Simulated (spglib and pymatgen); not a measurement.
Simulated powder pattern, Cu Kα1, λ = 1.54056 Å (kinematic, ideal powder, no thermal factors, no anomalous dispersion; the 14 strongest lines at most, above 1 %, up to 2θ = 90°):

```tsv
2θ (°)	I/Imax (%)
28.76	100
28.84	100
33.35	26
33.39	51
47.84	15
47.91	59
48.04	14
56.82	45
56.87	15
56.96	30
59.56	12
59.74	12
77.42	13
77.53	12
```

Problem. To which candidate does the pattern belong?
A) YSb(PbO3)2, C2/c (No. 15), a = 10.3522 Å, b = 5.9369 Å, c = 10.3116 Å, α = γ = 90.00°, β = 108.85°
B) Sn2Sb2Pb4O13, Imm2 (No. 44), a = 7.5693 Å, b = 7.5998 Å, c = 10.7371 Å, α = β = γ = 90.00°
C) Ti2Sb2Pb4O13, Imm2 (No. 44), a = 7.4528 Å, b = 7.4964 Å, c = 10.5600 Å, α = β = γ = 90.00°

Solution. B, Sn2Sb2Pb4O13, Imm2 (No. 44), a = 7.5693 Å, b = 7.5998 Å, c = 10.7371 Å, α = β = γ = 90.00°

Other candidates: Ti2Sb2Pb4O13, DFT-relaxed, Materials Project mp-1217219; YSb(PbO3)2, DFT-relaxed, Materials Project mp-1105409.

Structure: Materials Project mp-1219056, relaxed with DFT. Worked out with spglib and pymatgen to 0.01 Å.
